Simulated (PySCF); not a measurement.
CH₅AlAsFO, SMILES C[O][Al]([F])[AsH2]. Atoms are numbered in the order given.

```xyz
10

Al    -0.1817     0.5696    -0.3861
As     0.5497    -0.8007     1.4645
H     -0.5803    -1.7934     1.1810
H     -0.3112     0.0154     2.4319
F     -0.2700     2.2298    -0.2315
O     -0.5123    -0.1413    -1.8789
C     -0.8926     0.1801    -3.1867
H     -0.1360    -0.1803    -3.9063
H     -1.8507    -0.3077    -3.4405
H     -1.0148     1.2683    -3.3394
```
Charge 0, spin multiplicity 1.

Coordinates come from a B3LYP-D3(BJ)/def2-SVP optimisation. The structure was generated by enumeration; whether it is a known compound was not checked. The values are those of a single conformer.

Two levels are set side by side: PBE/pcSseg-1 (PySCF) and HF/pcSseg-1 (PySCF). GIAO shifts against AsH3 (⁷⁵As), CFCl3 (¹⁹F), H2O (¹⁷O), TMS (¹H), TMS (¹³C) at the same level; non-relativistic, no solvent, atoms listed together averaged. Differences are taken from unrounded values.

```csv
quantity,HF
δ(⁷⁵As) of As2 (ppm),-202.2
"δ(¹H) of H3, H4 (ppm)",1.58
δ(¹⁹F) of F5 (ppm),-122.0
δ(¹⁷O) of O6 (ppm),4.4
δ(¹³C) of C7 (ppm),51.6
```

Q: What does PBE give, and how far is it from HF? (An estimate is asked for; the answer gives what the named calculation found.)

A: 
| quantity | PBE | PBE minus HF |
|---|---|---|
| δ(⁷⁵As) of As2 (ppm) | -185.3 | 16.9 |
| δ(¹H) of H3, H4 (ppm) | 1.50 | -0.09 |
| δ(¹⁹F) of F5 (ppm) | -152.0 | -30.0 |
| δ(¹⁷O) of O6 (ppm) | 59.5 | 55.1 |
| δ(¹³C) of C7 (ppm) | 59.4 | 7.8 |

Rough cost on one machine, each run with all the roots and properties that it gave: HF against PBE within a factor of 2.
